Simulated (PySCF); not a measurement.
Gas-phase reaction: 2 SiHCl ⇌ SiCl2 + SiH2

Method: PySCF energies (xtb for GFN2) plus ideal-gas RRHO corrections (1 bar). † marks an energy on the PBE0/def2-TZVP geometry and frequencies; other levels use their own. CCSD(T) freezes the core. 6-31G* has spherical d functions here. All species are closed-shell singlets. B3LYP is the form with VWN-RPA correlation. SiHCl: computed as isolated molecules; such fragments, hydroxides, amides, oligomers or adducts are transient or little studied in the gas. CCSD(T) isn't extrapolated to the basis-set limit.

```tsv
level	ΔH°(298 K), kJ
B3LYP/def2-TZVP†	…
CCSD(T)/def2-SVP†	…
GFN2-xTB	15
HF/6-31G*	…
PBE/def2-TZVP†	-14
PBE0/def2-SVP†	-16
LDA/def2-TZVP†	-16
```

Problem. Fill in the missing entries.

Solution. 
- B3LYP/def2-TZVP†, ΔH°(298 K), kJ: -13
- CCSD(T)/def2-SVP†, ΔH°(298 K), kJ: -15
- HF/6-31G*, ΔH°(298 K), kJ: -7
